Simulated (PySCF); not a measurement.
Gas-phase reaction: TaF₅ + 4 FO = TaOF₃ + 3 F₂O

Computed with PySCF and rigid-rotor harmonic-oscillator thermochemistry at 1 bar. † marks an energy on the PBE0/def2-TZVP geometry and frequencies; other levels use their own. CCSD(T) freezes the core. Open shells (unrestricted): FO (multiplicity 2); the rest are closed-shell singlets. Spin-orbit splitting is ignored; it lowers the true energy and changes the entropy of FO. B3LYP is the form with VWN-RPA correlation. Ta: scalar-relativistic def2 core potential, no spin-orbit coupling. TaOF₃: computed as isolated molecules; such fragments, hydroxides, amides, oligomers or adducts are transient or little studied in the gas. CCSD(T) isn't extrapolated to the basis-set limit.

```csv
level,"ΔH°(298 K), kJ"
B3LYP/def2-TZVP†,___
CCSD(T)/def2-TZVPP†,114
HF/def2-TZVP†,585
M06-2X/def2-TZVP†,113
PBE0/def2-SVP†,___
PBE0/def2-TZVP,___
r2SCAN/def2-TZVP†,119
LDA/def2-TZVP†,-67
ωB97M-V/def2-TZVP†,___
```

Question: Complete the blanks.

Answer: 
- B3LYP/def2-TZVP†, ΔH°(298 K), kJ: 132
- PBE0/def2-SVP†, ΔH°(298 K), kJ: 161
- PBE0/def2-TZVP, ΔH°(298 K), kJ: 129
- ωB97M-V/def2-TZVP†, ΔH°(298 K), kJ: 114
